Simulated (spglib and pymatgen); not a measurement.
Total pair distribution g(r) of the ideal crystal, all pairs weighted alike, broadened by a Gaussian of σ = 0.08 Å:

```
r (Å) | g(r)
      2.7 |  0.00
      2.8 | # 0.23
      2.9 | ############ 2.84
      3.0 | ############################## 7.31
      3.1 | ################ 3.95
      3.2 | ## 0.46
      3.3 | # 0.37
      3.4 | ########### 2.60
      3.5 | ################ 3.99
      3.6 | ##### 1.29
      3.7 |  0.09
      3.8 |  0.00
      3.9 |  0.00
      4.0 |  0.00
      4.1 |  0.00
      4.2 |  0.00
      4.3 |  0.00
      4.4 |  0.00
      4.5 |  0.00
      4.6 |  0.00
      4.7 |  0.09
      4.8 | ##### 1.33
      4.9 | ################ 4.01
      5.0 | ########## 2.53
      5.1 | # 0.34
      5.2 |  0.01
      5.3 |  0.00
      5.4 |  0.00
      5.5 |  0.02
      5.6 | ### 0.62
      5.7 | ################# 4.08
      5.8 | ####################### 5.67
      5.9 | ######### 2.15
      6.0 | ######## 1.84
```

Question: To which candidate does the pair distribution belong?
A. Pm3Sm, Pm-3m (No. 221), a = b = c = 5.1577 Å, α = β = γ = 90.00°
B. PmNd3, I4/mmm (No. 139), a = b = 5.2175 Å, c = 10.3635 Å, α = β = γ = 90.00°
C. Pm3Au, I4/mmm (No. 139), a = b = 4.7061 Å, c = 10.2264 Å, α = β = γ = 90.00°
D. PmAu3, Fm-3m (No. 225), a = b = c = 6.9624 Å, α = β = γ = 90.00°

Answer: D, PmAu3, Fm-3m (No. 225), a = b = c = 6.9624 Å, α = β = γ = 90.00°

Other candidates: Pm3Au, DFT-relaxed, Materials Project mp-1186494; Pm3Sm, DFT-relaxed, Materials Project mp-1186530; PmNd3, DFT-relaxed, Materials Project mp-1186244.

The structure is the DFT-relaxed one (GGA, GGA+U or r2SCAN) of Materials Project entry mp-1186538. Worked out with spglib and pymatgen to 0.01 Å.
